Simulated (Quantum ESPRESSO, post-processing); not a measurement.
# AlN/SiC(110) interfaces, stepped through the in-plane cubic lattice constant, part 8 of 10

What law, if any, do the results for AlN/SiC(110) interfaces follow against the in-plane cubic lattice constant?

Quantum ESPRESSO 7.5; plane-wave DFT, PBE, GBRV ultrasoft pseudopotentials.

So far. Step 13 (Variable-cell relaxation, 4.376 Å):  The last row is no step: it is a fresh SCF in the final cell with a new plane-wave basis, +0 meV from the row before. Step 17 (Relaxing cell and ions, 4.554 Å):  The last row is no step: it is a fresh SCF in the final cell with a new plane-wave basis, -0 meV from the row before.

The structure was built from a prototype and need not be the compound's stable phase.

## Step 19: Relaxing cell and ions, 4.554 Å

System of this step: SiC, held at a = 4.554 Å in the (110) plane. Symmetry: Imm2, No. 44, orthorhombic system. The conventional cell has a = 3.030 Å, b = 3.220 Å, c = 4.554 Å, α = 90.00°, β = 90.00°, γ = 90.00°. Nearest to Si lie 4 C at 1.90 to 1.97 Å. Nearest to C lie 4 Si at 1.90 to 1.97 Å. Farther neighbours are not listed.

The input, m6.relax.in:

```
&control
  prefix = 'm6.relax'
  outdir = './out'
  pseudo_dir = './pseudo'
  nstep = 70
  forc_conv_thr = 0.0004
  calculation = 'vc-relax'
/
&system
  ibrav = 0
  nat = 4
  ntyp = 2
  ecutwfc = 48
  ecutrho = 240
  occupations = 'smearing'
  smearing = 'fd'
  degauss = 0.002
/
&electrons
  conv_thr = 1e-09
  mixing_beta = 0.4
  electron_maxstep = 120
/
&ions
/
&cell
  cell_dofree = 'z'
  press_conv_thr = 0.4
/
ATOMIC_SPECIES
  Si  28.0850  si_pbe_v1.uspp.F.UPF
  C   12.0110  c_pbe_v1.2.uspp.F.UPF
CELL_PARAMETERS angstrom
  4.55400000000000 0.00000000000000 0.00000000000000
  0.00000000000000 3.22016428152354 0.00000000000000
  0.00000000000000 0.00000000000000 3.02985257248550
ATOMIC_POSITIONS crystal
  Si  0.000000000000 0.000000000000 0.000000000000
  C   0.250000000000 0.500000000000 0.000000000000
  Si  0.500000000000 0.500000000000 0.500000000000
  C   0.750000000000 0.000000000000 0.500000000000
K_POINTS automatic
  3 4 4 0 0 0
```

Run with:

```bash
> OMP_NUM_THREADS=1 mpirun -n 4 pw.x -nk 2 -in m6.relax.in > m6.relax.out
```

What it wrote:

```text
[banner, memory and clock lines left out]
Program PWSCF v.7.5 starts
[...]
Message from routine setup:
[...]
number of electrons       =        16.00
     number of Kohn-Sham states=           12
     kinetic-energy cutoff     =      48.0000  Ry
     charge density cutoff     =     240.0000  Ry
[...]
number of k points=    18  Fermi-Dirac smearing, width (Ry)=  0.0020
[...]
Dense  grid:    18781 G-vectors     FFT dimensions: (  45,  32,  30)
[...]
Starting wfcs are   16 randomized atomic wfcs
[...]
estimated scf accuracy    <       0.82636703 Ry
[...]
estimated scf accuracy    <       0.02794198 Ry
[...]
estimated scf accuracy    <       0.00916888 Ry
[...]
estimated scf accuracy    <       0.00070858 Ry
[...]
estimated scf accuracy    <       0.00015642 Ry
[...]
estimated scf accuracy    <       0.00006200 Ry
[...]
estimated scf accuracy    <       0.00000234 Ry
[...]
estimated scf accuracy    <       0.00000014 Ry
[...]
estimated scf accuracy    <       0.00000002 Ry
[...]
estimated scf accuracy    <          9.2E-09 Ry
[...]
the Fermi energy is     9.4019 ev
!    total energy              =     -42.21168088 Ry
     estimated scf accuracy    <          5.3E-10 Ry
     smearing contrib. (-TS)   =      -0.00000000 Ry
     internal energy E=F+TS    =     -42.21168088 Ry
[...]
one-electron contribution =       9.87467810 Ry
     hartree contribution      =       4.81155755 Ry
     xc contribution           =     -16.03822035 Ry
     ewald contribution        =     -40.85969618 Ry
     convergence has been achieved in  11 iterations
[...]
Total force =     0.021125     Total SCF correction =     0.000003
[...]
estimated scf accuracy    <       0.00030069 Ry
[...]
estimated scf accuracy    <       0.00004650 Ry
[...]
estimated scf accuracy    <       0.00000281 Ry
[...]
estimated scf accuracy    <       0.00000023 Ry
[...]
estimated scf accuracy    <       0.00000002 Ry
[...]
estimated scf accuracy    <          1.5E-09 Ry
[...]
the Fermi energy is     9.2413 ev
!    total energy              =     -42.21294007 Ry
     estimated scf accuracy    <          8.9E-11 Ry
     smearing contrib. (-TS)   =      -0.00000000 Ry
     internal energy E=F+TS    =     -42.21294007 Ry
[...]
one-electron contribution =       9.67329464 Ry
     hartree contribution      =       4.81818344 Ry
     xc contribution           =     -15.99925111 Ry
     ewald contribution        =     -40.70516704 Ry
     convergence has been achieved in   7 iterations
[...]
Total force =     0.000874     Total SCF correction =     0.000006
[...]
estimated scf accuracy    <       0.00000158 Ry
[...]
estimated scf accuracy    <       0.00000025 Ry
[...]
estimated scf accuracy    <       0.00000002 Ry
[...]
estimated scf accuracy    <          1.2E-09 Ry
[...]
estimated scf accuracy    <          1.5E-10 Ry
[...]
the Fermi energy is     9.2407 ev
!    total energy              =     -42.21294788 Ry
     estimated scf accuracy    <          9.9E-12 Ry
     smearing contrib. (-TS)   =      -0.00000000 Ry
     internal energy E=F+TS    =     -42.21294788 Ry
[...]
one-electron contribution =       9.65490854 Ry
     hartree contribution      =       4.81923935 Ry
     xc contribution           =     -15.99600122 Ry
     ewald contribution        =     -40.69109455 Ry
     convergence has been achieved in   6 iterations
[...]
Total force =     0.000210     Total SCF correction =     0.000002
[...]
estimated scf accuracy    <       0.00000001 Ry
[...]
estimated scf accuracy    <          1.6E-09 Ry
[...]
estimated scf accuracy    <          2.4E-10 Ry
[...]
the Fermi energy is     9.2381 ev
!    total energy              =     -42.21294800 Ry
     estimated scf accuracy    <          6.8E-12 Ry
     smearing contrib. (-TS)   =      -0.00000000 Ry
     internal energy E=F+TS    =     -42.21294800 Ry
[...]
one-electron contribution =       9.65269956 Ry
     hartree contribution      =       4.81943672 Ry
     xc contribution           =     -15.99566453 Ry
     ewald contribution        =     -40.68941975 Ry
     convergence has been achieved in   4 iterations
[...]
Total force =     0.000122     Total SCF correction =     0.000001
[...]
number of electrons       =        16.00
     number of Kohn-Sham states=           12
     kinetic-energy cutoff     =      48.0000  Ry
     charge density cutoff     =     240.0000  Ry
[...]
number of k points=    18  Fermi-Dirac smearing, width (Ry)=  0.0020
[...]
Dense  grid:    19097 G-vectors     FFT dimensions: (  45,  32,  30)
[...]
Starting wfcs are   16 randomized atomic wfcs
[...]
estimated scf accuracy    <       0.81626421 Ry
[...]
estimated scf accuracy    <       0.02649136 Ry
[...]
estimated scf accuracy    <       0.00916075 Ry
[...]
estimated scf accuracy    <       0.00083128 Ry
[...]
estimated scf accuracy    <       0.00018295 Ry
[...]
estimated scf accuracy    <       0.00002878 Ry
[...]
estimated scf accuracy    <       0.00000558 Ry
[...]
estimated scf accuracy    <       0.00000020 Ry
[...]
estimated scf accuracy    <          5.1E-09 Ry
[...]
estimated scf accuracy    <          5.0E-09 Ry
[...]
estimated scf accuracy    <          7.2E-10 Ry
[...]
estimated scf accuracy    <          5.9E-11 Ry
[...]
the Fermi energy is     9.2381 ev
!    total energy              =     -42.21296279 Ry
     estimated scf accuracy    <          7.7E-12 Ry
     smearing contrib. (-TS)   =      -0.00000000 Ry
     internal energy E=F+TS    =     -42.21296279 Ry
[...]
one-electron contribution =       9.65267901 Ry
     hartree contribution      =       4.81944722 Ry
     xc contribution           =     -15.99566927 Ry
     ewald contribution        =     -40.68941975 Ry
     convergence has been achieved in  13 iterations
[...]
Total force =     0.000123     Total SCF correction =     0.000000
[...]
```

Wall time 21 s (4 MPI ranks of Intel Xeon at 2.70GHz, shared host); peak memory 0.3 GiB.

Relaxation path:

```csv
step,energy less that of the first step (eV),largest force (eV/Å),volume (Å³)
1,0.0000,0.2717,44.43
2,-0.0171,0.0113,45.00
3,-0.0172,0.0027,45.05
4,-0.0172,0.0016,45.05
5,-0.0174,0.0016,45.05
```

```csv
cell as run,before,after,change
a (Å),4.554,4.554,+0.0 %
b (Å),3.220,3.220,+0.0 %
c (Å),3.030,3.072,+1.4 %
volume (Å³/atom),11.11,11.26,+1.4 %
```

Final coordinates:

```xyz
4
Lattice="4.5540 0.0000 0.0000 0.0000 3.2202 0.0000 0.0000 0.0000 3.0721" Properties=species:S:1:pos:R:3 pbc="T T T"
Si    0.0058    0.0000    0.0000
C     1.1327    1.6101    0.0000
Si    2.2828    1.6101    1.5361
C     3.4097    0.0000    1.5361
```

 The last row is no step: it is a fresh SCF in the final cell with a new plane-wave basis, -0 meV from the row before.

Read from the output:

| Property | Result |
| --- | --- |
| free energy | -574.3366 eV |
| Fermi energy | 9.238 eV |

## Step 20: SCF with pw.x, 4.554 Å

The input, m6.bulk.in:

```
&control
  prefix = 'm6.bulk'
  outdir = './out'
  pseudo_dir = './pseudo'
  calculation = 'scf'
  tprnfor = .true.
/
&system
  ibrav = 0
  nat = 4
  ntyp = 2
  ecutwfc = 40
  ecutrho = 200
  occupations = 'smearing'
  smearing = 'fd'
  degauss = 0.002
  nbnd = 12
/
&electrons
  conv_thr = 1e-09
  mixing_beta = 0.4
  electron_maxstep = 120
/
ATOMIC_SPECIES
  Si  28.0850  si_pbe_v1.uspp.F.UPF
  C   12.0110  c_pbe_v1.2.uspp.F.UPF
CELL_PARAMETERS angstrom
  4.55400000000000 0.00000000000000 0.00000000000000
  0.00000000000000 3.22016428200000 0.00000000000000
  0.00000000000000 0.00000000000000 3.07211314600000
ATOMIC_POSITIONS crystal
  Si  0.001269923900 0.000000000000 0.000000000000
  C   0.248729317100 0.500000000000 0.000000000000
  Si  0.501270171000 0.500000000000 0.500000000000
  C   0.748730588000 0.000000000000 0.500000000000
K_POINTS automatic
  6 8 8 0 0 0
```

Run with:

```bash
> OMP_NUM_THREADS=1 mpirun -n 4 pw.x -nk 4 -in m6.bulk.in > m6.bulk.out
```

What it wrote:

```text
[banner, memory and clock lines left out]
Program PWSCF v.7.5 starts
[...]
Message from routine setup:
[...]
number of electrons       =        16.00
     number of Kohn-Sham states=           12
     kinetic-energy cutoff     =      40.0000  Ry
     charge density cutoff     =     200.0000  Ry
[...]
number of k points=   100  Fermi-Dirac smearing, width (Ry)=  0.0020
[...]
Dense  grid:    14503 G-vectors     FFT dimensions: (  40,  27,  27)
[...]
Starting wfcs are   16 randomized atomic wfcs
[...]
estimated scf accuracy    <       0.80108642 Ry
[...]
estimated scf accuracy    <       0.02633257 Ry
[...]
estimated scf accuracy    <       0.00900183 Ry
[...]
estimated scf accuracy    <       0.00071323 Ry
[...]
estimated scf accuracy    <       0.00016776 Ry
[...]
estimated scf accuracy    <       0.00011272 Ry
[...]
estimated scf accuracy    <       0.00000286 Ry
[...]
estimated scf accuracy    <       0.00000020 Ry
[...]
estimated scf accuracy    <          5.3E-09 Ry
[...]
estimated scf accuracy    <       0.00000002 Ry
[...]
the Fermi energy is     9.2017 ev
!    total energy              =     -42.21878861 Ry
     estimated scf accuracy    <          3.8E-11 Ry
     smearing contrib. (-TS)   =      -0.00000000 Ry
     internal energy E=F+TS    =     -42.21878861 Ry
[...]
one-electron contribution =       9.65940841 Ry
     hartree contribution      =       4.80101060 Ry
     xc contribution           =     -15.98978787 Ry
     ewald contribution        =     -40.68941975 Ry
     convergence has been achieved in  11 iterations
[...]
Total force =     0.000966     Total SCF correction =     0.000000
[...]
```

Wall time 9.1 s (4 MPI ranks); peak memory 0.29 GiB; 35 s of CPU time.

Numbers from this step:

| Property | Result |
| --- | --- |
| free energy | -574.4159 eV |
| Fermi energy | 9.202 eV |
| valence top, on the run's zero | 8.672 eV |
| conduction bottom, on the run's zero | 9.802 eV |
| gap by band count | 1.130 eV |

## Step 21: SCF with pw.x, 4.554 Å

System of this step: AlN/SiC(110) superlattice, 6 + 6 layers, a = 4.554 Å in the plane. The cell holds 24 atoms: 6 Al, 6 N, 6 Si and 6 C. Its edges and angles: a = 4.554 Å, b = 3.220 Å, c = 18.445 Å, α = 90.0°, β = 90.0°, γ = 90.0°. The structure's axis is c.

The input, m6.scf.in:

```
&control
  prefix = 'm6.scf'
  outdir = './out'
  pseudo_dir = './pseudo'
  calculation = 'scf'
  tprnfor = .true.
/
&system
  ibrav = 0
  nat = 24
  ntyp = 4
  ecutwfc = 40
  ecutrho = 200
  occupations = 'smearing'
  smearing = 'fd'
  degauss = 0.002
/
&electrons
  conv_thr = 1e-08
  mixing_beta = 0.4
  electron_maxstep = 160
  mixing_mode = 'TF'
  mixing_ndim = 12
/
ATOMIC_SPECIES
  Al  26.9815  al_pbe_v1.uspp.F.UPF
  N   14.0070  n_pbe_v1.2.uspp.F.UPF
  Si  28.0850  si_pbe_v1.uspp.F.UPF
  C   12.0110  c_pbe_v1.2.uspp.F.UPF
CELL_PARAMETERS angstrom
  4.55400000000000 0.00000000000000 0.00000000000000
  0.00000000000000 3.22016428200000 0.00000000000000
  0.00000000000000 0.00000000000000 18.44484199200000
ATOMIC_POSITIONS crystal
  Al  0.002242250800 0.000000000000 0.000000000000
  N   0.247757865400 0.500000000000 0.000000000000
  Al  0.502241885800 0.500000000000 0.083388285986
  N   0.747757998000 0.000000000000 0.083388285986
  Al  0.002242250800 0.000000000000 0.166776571972
  N   0.247757865400 0.500000000000 0.166776571972
  Al  0.502241885800 0.500000000000 0.250164857959
  N   0.747757998000 0.000000000000 0.250164857959
  Al  0.002242250800 0.000000000000 0.333553143945
  N   0.247757865400 0.500000000000 0.333553143945
  Al  0.502241885800 0.500000000000 0.416941429931
  N   0.747757998000 0.000000000000 0.416941429931
  Si  0.001269923900 0.000000000000 0.500329715917
  C   0.248729317100 0.500000000000 0.500329715917
  Si  0.501270171000 0.500000000000 0.583608096598
  C   0.748730588000 0.000000000000 0.583608096598
  Si  0.001269923900 0.000000000000 0.666886477278
  C   0.248729317100 0.500000000000 0.666886477278
  Si  0.501270171000 0.500000000000 0.750164857959
  C   0.748730588000 0.000000000000 0.750164857959
  Si  0.001269923900 0.000000000000 0.833443238639
  C   0.248729317100 0.500000000000 0.833443238639
  Si  0.501270171000 0.500000000000 0.916721619320
  C   0.748730588000 0.000000000000 0.916721619320
K_POINTS automatic
  4 6 1 0 0 0
```

Run with:

```bash
> OMP_NUM_THREADS=1 mpirun -n 4 pw.x -nk 2 -in m6.scf.in > m6.scf.out
```

What it wrote:

```text
[banner, memory and clock lines left out]
Program PWSCF v.7.5 starts
[...]
Message from routine setup:
[...]
number of electrons       =        96.00
     number of Kohn-Sham states=           58
     kinetic-energy cutoff     =      40.0000  Ry
     charge density cutoff     =     200.0000  Ry
[...]
number of k points=    12  Fermi-Dirac smearing, width (Ry)=  0.0020
[...]
Dense  grid:    87281 G-vectors     FFT dimensions: (  40,  27, 160)
[...]
Starting wfcs are   96 randomized atomic wfcs
[...]
estimated scf accuracy    <       5.98261379 Ry
[...]
estimated scf accuracy    <       1.29681953 Ry
[...]
estimated scf accuracy    <       0.11530036 Ry
[...]
negative rho (up, down):  1.387E-05 0.000E+00
[...]
estimated scf accuracy    <       0.02426506 Ry
[...]
estimated scf accuracy    <       0.00362828 Ry
[...]
estimated scf accuracy    <       0.00656950 Ry
[...]
estimated scf accuracy    <       0.00338686 Ry
[...]
estimated scf accuracy    <       0.00064443 Ry
[...]
estimated scf accuracy    <       0.00062702 Ry
[...]
estimated scf accuracy    <       0.00100749 Ry
[...]
estimated scf accuracy    <       0.00021707 Ry
[...]
estimated scf accuracy    <       0.00061193 Ry
[...]
estimated scf accuracy    <       0.00001716 Ry
[...]
estimated scf accuracy    <       0.00002182 Ry
[...]
estimated scf accuracy    <       0.00000044 Ry
[...]
estimated scf accuracy    <       0.00000024 Ry
[...]
estimated scf accuracy    <       0.00000003 Ry
[...]
estimated scf accuracy    <       0.00000015 Ry
[...]
the Fermi energy is     8.5809 ev
!    total energy              =    -288.86157800 Ry
     estimated scf accuracy    <          3.1E-09 Ry
     smearing contrib. (-TS)   =      -0.00000000 Ry
     internal energy E=F+TS    =    -288.86157800 Ry
[...]
one-electron contribution =      17.86986390 Ry
     hartree contribution      =      49.33675083 Ry
     xc contribution           =    -106.76013805 Ry
     ewald contribution        =    -249.30805468 Ry
     convergence has been achieved in  19 iterations
[...]
Total force =     0.122140     Total SCF correction =     0.000059
[...]
```

The job ended after 1.7 min (4 MPI ranks; peak memory 0.56 GiB).

This step gave:

| Quantity | Value |
| --- | --- |
| free energy | -3930.1620 eV |
| Fermi energy | 8.581 eV |

## Step 22: The line-up

Numbers from this step:

- mean potential in the stack, first crystal: 1.830 eV
- valence top over the bulk's mean potential, first crystal: 5.001 eV
- conduction bottom over the bulk's mean potential, first crystal: 8.021 eV
- slope of the running mean in the stack, first crystal: 8.29e-5 eV/Å
- period along the stack, first crystal: 3.076 Å
- mean potential in the stack, second crystal: 1.467 eV
- valence top over the bulk's mean potential, second crystal: 6.745 eV
- conduction bottom over the bulk's mean potential, second crystal: 7.875 eV
- slope of the running mean in the stack, second crystal: -2.92e-6 eV/Å
- period along the stack, second crystal: 3.072 Å

[end of part 8 of 10]

[Logs are printed without paths, hosts, clocks, repeated set-up lines and the standing remarks that a program may print on its own settings, such as how far it seeks lower states.]

[Hosts, paths, dates, database ids (printed as entryN), source tags and the programs' standing remarks are cut or masked in the printed files.]

[Maps of the electrostatic potential energy from the unnamed code leave out the sawtooth potential of an applied field or a dipole correction, so their vacuum need not be flat; planar profiles and work functions include it.]
